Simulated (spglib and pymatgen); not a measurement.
Zr4TaGe4: a form to analyse

Given:

```xyz
36
Lattice="7.1495 0.0000 0.0000 0.0000 7.1495 0.0000 0.0000 0.0000 13.1115" Properties=species:S:1:pos:R:3 pbc="T T T"
Zr     7.1352     5.9856     6.9229
Zr     1.1639     7.1352    10.2008
Zr     0.0143     1.1639     0.3671
Zr     5.9856     0.0143     3.6450
Zr     4.6901     3.5962    12.7444
Zr     3.5533     4.6901     2.9108
Zr     2.4594     3.5533     6.1886
Zr     3.5962     2.4594     9.4665
Zr     4.6901     0.0129    11.5159
Zr     7.1366     4.6901     1.6822
Zr     2.4594     7.1366     4.9601
Zr     0.0129     2.4594     8.2380
Zr     5.9512     4.7944     9.8258
Zr     2.3550     5.9512    13.1037
Zr     1.1983     2.3550     3.2700
Zr     4.7944     1.1983     6.5479
Ta     3.6248     6.0163     8.1554
Ta     1.1332     3.6248    11.4333
Ta     3.5247     1.1332     1.5996
Ta     6.0163     3.5247     4.8775
Ge     5.0125     3.8614     7.3962
Ge     3.2881     5.0125    10.6741
Ge     2.1370     3.2881     0.8404
Ge     3.8614     2.1370     4.1183
Ge     6.8821     5.7217    12.2396
Ge     1.4278     6.8821     2.4060
Ge     0.2674     1.4278     5.6839
Ge     5.7217     0.2674     8.9617
Ge     4.5750     5.6560     5.5396
Ge     1.4935     4.5750     8.8175
Ge     2.5745     1.4935    12.0954
Ge     5.6560     2.5745     2.2617
Ge     4.9825     6.2050     1.0529
Ge     0.9444     4.9825     4.3307
Ge     2.1670     0.9444     7.6086
Ge     6.2050     2.1670    10.8865
```

**Question.** Find the space group, the conventional cell and the occupied Wyckoff positions.

**Answer.** Tetragonal, point group 4, Pearson symbol tP36; the primitive cell holds 36 atoms. Sites, in one of the equivalent choices of origin:

Space group P4₁ (No. 76); a = b = 7.149 Å, c = 13.112 Å, α = β = γ = 90.00°

```tsv
atom	site	symmetry	x	y	z
Zr	4a	1	0.0020	0.1628	0.0280
Zr	4a	1	0.3440	0.4970	0.4720
Zr	4a	1	0.0018	0.3440	0.6283
Zr	4a	1	0.1676	0.3294	0.2494
Ta	4a	1	0.4930	0.1585	0.1220
Ge	4a	1	0.2989	0.4599	0.0641
Ge	4a	1	0.0374	0.1997	0.4335
Ge	4a	1	0.7911	0.3601	0.1725
Ge	4a	1	0.3031	0.1321	0.5803
```

Structure: Materials Project mp-1215385, relaxed with DFT. Worked out with spglib and pymatgen to 0.01 Å.
